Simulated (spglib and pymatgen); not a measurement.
## Tm$_{2}$MgGe$_{2}$: a form to analyse

```
CELL_PARAMETERS angstrom
      7.15293     0.00000     0.00000
      0.00000     7.15293     0.00000
      0.00000     0.00000     4.16291
ATOMIC_POSITIONS crystal
  Tm 0.32289 0.17711 0.50000
  Tm 0.67711 0.82289 0.50000
  Tm 0.82289 0.32289 0.50000
  Tm 0.17711 0.67711 0.50000
  Mg 0.00000 0.00000 0.00000
  Mg 0.50000 0.50000 0.00000
  Ge 0.62409 0.12409 0.00000
  Ge 0.37591 0.87591 0.00000
  Ge 0.87591 0.62409 0.00000
  Ge 0.12409 0.37591 0.00000
```

Compute the reciprocal basis b1, b2, b3 (a_i·b_j = 2π δ_ij).

rows in 1/Å:
```
0.8784  0.0000  0.0000
0.0000  0.8784  0.0000
0.0000  0.0000  1.5093
```

Zone volume 1.165 Å⁻³.

How many irreducible k-points remain of a Γ-centred 6×6×8 mesh, with time reversal?

50 of 288.

Coordinates from mp-865403 of the Materials Project (computed, not measured). Worked out with spglib and pymatgen to 0.01 Å.
